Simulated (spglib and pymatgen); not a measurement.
**BiAsPbO$_{5}$ in C2/m**

```cif
data_As4Bi4O20Pb4
_chemical_formula_sum 'Bi4 As4 Pb4 O20'
_space_group_name_H-M_alt 'C2/m'
_space_group_IT_number 12
_space_group_name_Hall '-C 2y'
_cell_length_a 13.40076
_cell_length_b 5.62470
_cell_length_c 7.24257
_cell_angle_alpha 90.000
_cell_angle_beta 111.788
_cell_angle_gamma 90.000
loop_
_space_group_symop_operation_xyz
  'x, y, z'
  '-x, -y, -z'
  '-x, y, -z'
  'x, -y, z'
  'x+1/2, y+1/2, z'
  '-x+1/2, -y+1/2, -z'
  '-x+1/2, y+1/2, -z'
  'x+1/2, -y+1/2, z'
loop_
_atom_site_label
_atom_site_type_symbol
_atom_site_symmetry_multiplicity
_atom_site_Wyckoff_symbol
_atom_site_fract_x
_atom_site_fract_y
_atom_site_fract_z
_atom_site_occupancy
Bi1 Bi 4 i 0.01349 0.00000 0.24988 1
As1 As 4 i 0.33515 0.00000 0.34829 1
Pb1 Pb 4 i 0.16215 0.50000 0.12014 1
O1 O 4 i 0.19830 0.00000 0.29510 1
O2 O 8 j 0.35815 0.24780 0.22695 1
O3 O 4 i 0.09104 0.50000 0.40145 1
O4 O 4 g 0.00000 0.23610 0.00000 1
```

Task: Do the factor-group analysis of the Γ-point phonons.

Result: Point group 2/m, 16 atoms in the primitive cell, 48 modes. Γ = 14Ag + 10Bg + 9Au + 15Bu. Acoustic: Au + 2Bu. IR active: 8Au + 13Bu. Raman active: 14Ag + 10Bg. Silent: none. (Labels as in phonopy's character tables, standard setting.)

Coordinates from mp-554493 of the Materials Project (computed, not measured). Worked out with spglib and pymatgen to 0.01 Å.
